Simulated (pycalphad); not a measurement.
**Effect of Cu content in Mg-Al-Cu**

Computed with pycalphad from the COST 507 light-alloy database (1999), at 1 atm. These are 1990s assessments: newer ones move some temperatures and phases. Phase fractions are per mole of atoms.

**Question.** One of these alloys has its liquidus at 564 °C, its solidus at 457 °C, and holds hcp 0.77, TAU 0.15, QPHASE 0.08 at 152 °C. Which?
(A) Mg-11.5Al-3.38Cu (at.%)
(B) Mg-11.5Al-1.27Cu (at.%)
(C) Mg-11.5Al-6.76Cu (at.%)
(D) Mg-11.5Al-0.84Cu (at.%)
(E) Mg-11.5Al-5.07Cu (at.%)
(F) Mg-11.5Al-1.69Cu (at.%)

**Answer.** A, Mg-11.5Al-3.38Cu (at.%). The others: Mg-11.5Al-0.84Cu (at.%), liquidus 579, solidus 435; Mg-11.5Al-1.27Cu (at.%), liquidus 577, solidus 442; Mg-11.5Al-1.69Cu (at.%), liquidus 574, solidus 449; Mg-11.5Al-5.07Cu (at.%), liquidus 553, solidus 467; Mg-11.5Al-6.76Cu (at.%), liquidus 542, solidus 485

Database names, with the compositions (at.%) that they take in these runs: QPHASE: Al 44 Mg 37 Cu 19; TAU: Al 47-50 Mg 40-43 Cu 9-13.
